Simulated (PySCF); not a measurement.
PySCF input (M06-2X/def2-TZVPD):

```python
from pyscf import gto, scf, dft

mol = gto.M(
    atom='''
    Si   -0.27936340   -0.87927088    0.08303752
    C    -1.76209318   -1.76207377    0.19333369
    C     1.32767342   -1.85383545    0.12136981
    Br    0.37158014    0.84836976    1.70972352
    Br   -0.19618813    0.40804177   -1.83509368
    H    -2.70602073   -1.29246678   -0.06253238
    H    -1.83606853   -2.50880836    0.98263885
    H     1.37349683   -2.52688373   -0.73629488
    H     1.35490974   -2.44950235    1.03778957
    H     2.19256806   -1.19149498    0.11560833
    ''',
    basis='def2-tzvpd',
    charge=-1,
    spin=0,
    verbose=4,
)

mf = dft.RKS(mol, xc='m062x').density_fit(auxbasis='def2-universal-jkfit')
mf.grids.level = 4
mf.conv_tol = 1e-9
mf.max_cycle = 100
mf.max_memory = 1500
mf.kernel()
if not mf.converged:
    mf = mf.newton()
    mf.kernel(mf.make_rdm1())
mf.analyze()
```

Output:

```
PySCF version 2.14.0

[INPUT] verbose = 4
[INPUT] num. atoms = 10
[INPUT] num. electrons = 102
[INPUT] charge = -1
[INPUT] spin (= nelec alpha-beta = 2S) = 0
[INPUT] symmetry False subgroup None
[INPUT] Mole.unit = angstrom
[INPUT] Symbol           X                Y                Z      unit          X                Y                Z       unit  Magmom
[INPUT]  1 Si    -0.279363400000  -0.879270880000   0.083037520000 AA   -0.527920315227  -1.661581152505   0.156918170863 Bohr   0.0
[INPUT]  2 C     -1.762093180000  -1.762073770000   0.193333690000 AA   -3.329873516164  -3.329836836580   0.365347724752 Bohr   0.0
[INPUT]  3 C      1.327673420000  -1.853835450000   0.121369810000 AA    2.508939146665  -3.503241280510   0.229355700690 Bohr   0.0
[INPUT]  4 Br     0.371580140000   0.848369760000   1.709723520000 AA    0.702184697928   1.603186498763   3.230909201527 Bohr   0.0
[INPUT]  5 Br    -0.196188130000   0.408041770000  -1.835093680000 AA   -0.370741834591   0.771087192683  -3.467824468120 Bohr   0.0
[INPUT]  6 H     -2.706020730000  -1.292466780000  -0.062532380000 AA   -5.113638067096  -2.442408239298  -0.118169072117 Bohr   0.0
[INPUT]  7 H     -1.836068530000  -2.508808360000   0.982638850000 AA   -3.469666667633  -4.740960699419   1.856918305858 Bohr   0.0
[INPUT]  8 H      1.373496830000  -2.526883730000  -0.736294880000 AA    2.595532841658  -4.775118198319  -1.391395670119 Bohr   0.0
[INPUT]  9 H      1.354909740000  -2.449502350000   1.037789570000 AA    2.560408332106  -4.628888582979   1.961138062230 Bohr   0.0
[INPUT] 10 H      2.192568060000  -1.191494980000   0.115608330000 AA    4.143353142869  -2.251599190994   0.218468081418 Bohr   0.0

nuclear repulsion = 667.321547068284
number of shells = 104
number of NR pGTOs = 452
number of NR cGTOs = 276
basis = def2-tzvpd
ecp = {}

******** <class 'pyscf.df.df_jk.DFRKS'> ********
method = DFRKS
initial guess = minao
damping factor = 0
level_shift factor = 0
DIIS = <class 'pyscf.scf.diis.CDIIS'>
diis_start_cycle = 1
diis_space = 8
diis_damp = 0
SCF conv_tol = 1e-09
SCF conv_tol_grad = None
SCF max_cycles = 100
direct_scf = False
XC library pyscf.dft.libxc version 7.1.2
    S. Lehtola, C. Steigemann, M. J. T. Oliveira, and M. A. L. Marques,  SoftwareX 7, 1–5 (2018)
XC functionals = m062x
    Y. Zhao and D. G. Truhlar,  Theor. Chem. Acc. 120, 215 (2008)
    Y. Zhao and D. G. Truhlar,  Theor. Chem. Acc. 120, 215 (2008)
radial grids:
    Treutler-Ahlrichs [JCP 102, 346 (1995); DOI:10.1063/1.469408] (M4) radial grids

becke partition: Becke, JCP 88, 2547 (1988); DOI:10.1063/1.454033
pruning grids: <function nwchem_prune>
grids dens level: 4
symmetrized grids: False
atomic radii adjust function: <function treutler_atomic_radii_adjust>
small_rho_cutoff = 0
Set gradient conv threshold to 3.16228e-05
Initial guess from minao.
tot grids = 225048
******** <class 'pyscf.df.df.DF'> ********
auxbasis = def2-universal-jkfit
[...]
cycle= 11 E= -5517.22112417449  delta_E= -1.5e-10  |g|= 6.77e-06  |ddm|= 9.34e-05
  HOMO = -0.0740251623543138  LUMO = 0.109970430762448  gap/eV = 5.00678
Extra cycle  E= -5517.2211241745  delta_E= -1.18e-11  |g|= 6.03e-06  |ddm|= 3.14e-05
converged SCF energy = -5517.2211241745
**** SCF Summaries ****
Total Energy =                       -5517.221124174502620
Nuclear Repulsion Energy =             667.321547068283621
One-electron Energy =                -9022.447128010271626
Two-electron Energy =                 2837.904456767485499
Two-electron Coulomb Energy =         3054.570544484878610
DFT Exchange-Correlation Energy =     -216.666087717393282
HOMO-LUMO gap [eV] =                     5.006775110279049
**** MO energy ****
MO #1   energy= -485.205724717094  occ= 2
MO #2   energy= -485.181759183561  occ= 2
MO #3   energy= -66.8874161028169  occ= 2
MO #4   energy= -63.1905113922086  occ= 2
MO #5   energy= -63.1664486798419  occ= 2
MO #6   energy= -57.0092421337847  occ= 2
MO #7   energy= -57.0080954662076  occ= 2
MO #8   energy= -57.008000127285   occ= 2
MO #9   energy= -56.9850380096569  occ= 2
MO #10  energy= -56.9840889262711  occ= 2
MO #11  energy= -56.9840347634161  occ= 2
MO #12  energy= -10.3820769182451  occ= 2
MO #13  energy= -10.3210884402902  occ= 2
MO #14  energy= -8.85590746105328  occ= 2
MO #15  energy= -8.83159993232742  occ= 2
MO #16  energy= -6.6772317308046   occ= 2
MO #17  energy= -6.67288227337649  occ= 2
MO #18  energy= -6.67255315443713  occ= 2
MO #19  energy= -6.65228537981148  occ= 2
MO #20  energy= -6.6487730316342   occ= 2
MO #21  energy= -6.64857808353785  occ= 2
MO #22  energy= -5.42072740570453  occ= 2
MO #23  energy= -3.73257364540786  occ= 2
MO #24  energy= -3.73128257585138  occ= 2
MO #25  energy= -3.72826385670089  occ= 2
MO #26  energy= -2.71099790882702  occ= 2
MO #27  energy= -2.7094749094632   occ= 2
MO #28  energy= -2.70915511704782  occ= 2
MO #29  energy= -2.70509475012659  occ= 2
MO #30  energy= -2.70508747496402  occ= 2
MO #31  energy= -2.68602627919882  occ= 2
MO #32  energy= -2.68480472070818  occ= 2
MO #33  energy= -2.68461930114993  occ= 2
MO #34  energy= -2.68133204054936  occ= 2
MO #35  energy= -2.68132978459445  occ= 2
MO #36  energy= -0.699297943431191 occ= 2
MO #37  energy= -0.663946345112624 occ= 2
MO #38  energy= -0.645289794759676 occ= 2
MO #39  energy= -0.566649104205212 occ= 2
MO #40  energy= -0.38012733637165  occ= 2
MO #41  energy= -0.340504912796911 occ= 2
MO #42  energy= -0.339828344825776 occ= 2
MO #43  energy= -0.297562093016069 occ= 2
MO #44  energy= -0.242233708046406 occ= 2
MO #45  energy= -0.239718421002035 occ= 2
MO #46  energy= -0.233842295076298 occ= 2
MO #47  energy= -0.196661724031339 occ= 2
MO #48  energy= -0.192047676265945 occ= 2
MO #49  energy= -0.175462186249083 occ= 2
MO #50  energy= -0.170643662207242 occ= 2
MO #51  energy= -0.0740251623543138 occ= 2
MO #52  energy= 0.109970430762448  occ= 0
MO #53  energy= 0.119442153979191  occ= 0
MO #54  energy= 0.135977098644052  occ= 0
MO #55  energy= 0.137680904337735  occ= 0
MO #56  energy= 0.147556004501964  occ= 0
MO #57  energy= 0.15183510410854   occ= 0
MO #58  energy= 0.155676733363165  occ= 0
MO #59  energy= 0.172939849736698  occ= 0
MO #60  energy= 0.177432128101652  occ= 0
MO #61  energy= 0.201096534262935  occ= 0
MO #62  energy= 0.21263911915077   occ= 0
MO #63  energy= 0.220593546300249  occ= 0
MO #64  energy= 0.22281384113831   occ= 0
MO #65  energy= 0.238479775841852  occ= 0
MO #66  energy= 0.247723340767941  occ= 0
MO #67  energy= 0.25295362195281   occ= 0
MO #68  energy= 0.260214981667183  occ= 0
MO #69  energy= 0.267602990029245  occ= 0
MO #70  energy= 0.278651801976047  occ= 0
MO #71  energy= 0.286254258448938  occ= 0
MO #72  energy= 0.294301295757406  occ= 0
MO #73  energy= 0.296865074094542  occ= 0
MO #74  energy= 0.310006980491947  occ= 0
MO #75  energy= 0.315647783517375  occ= 0
MO #76  energy= 0.3212459504563    occ= 0
MO #77  energy= 0.324249207445352  occ= 0
MO #78  energy= 0.33108927201509   occ= 0
MO #79  energy= 0.346798128227947  occ= 0
MO #80  energy= 0.353345943741773  occ= 0
MO #81  energy= 0.354205532850832  occ= 0
MO #82  energy= 0.357929323801632  occ= 0
MO #83  energy= 0.362957041064481  occ= 0
MO #84  energy= 0.367248667443668  occ= 0
MO #85  energy= 0.374204724529371  occ= 0
MO #86  energy= 0.382574831274655  occ= 0
MO #87  energy= 0.384943118127267  occ= 0
MO #88  energy= 0.397593269782036  occ= 0
MO #89  energy= 0.412171946675162  occ= 0
MO #90  energy= 0.413119427846382  occ= 0
MO #91  energy= 0.421491934907478  occ= 0
MO #92  energy= 0.426940957424691  occ= 0
MO #93  energy= 0.433975536756448  occ= 0
MO #94  energy= 0.441795612849651  occ= 0
MO #95  energy= 0.444179595623748  occ= 0
MO #96  energy= 0.4505523449987    occ= 0
MO #97  energy= 0.46144085954799   occ= 0
MO #98  energy= 0.462951902300213  occ= 0
MO #99  energy= 0.474953526453374  occ= 0
MO #100 energy= 0.476023295582075  occ= 0
MO #101 energy= 0.495642971860101  occ= 0
MO #102 energy= 0.503180341007651  occ= 0
MO #103 energy= 0.506572937932655  occ= 0
MO #104 energy= 0.517565334230728  occ= 0
MO #105 energy= 0.526625914947578  occ= 0
MO #106 energy= 0.528576726002635  occ= 0
MO #107 energy= 0.541378444919587  occ= 0
[...]
```

It need not be the lowest isomer of its formula. Whether it binds its extra electron was not tested at this geometry.
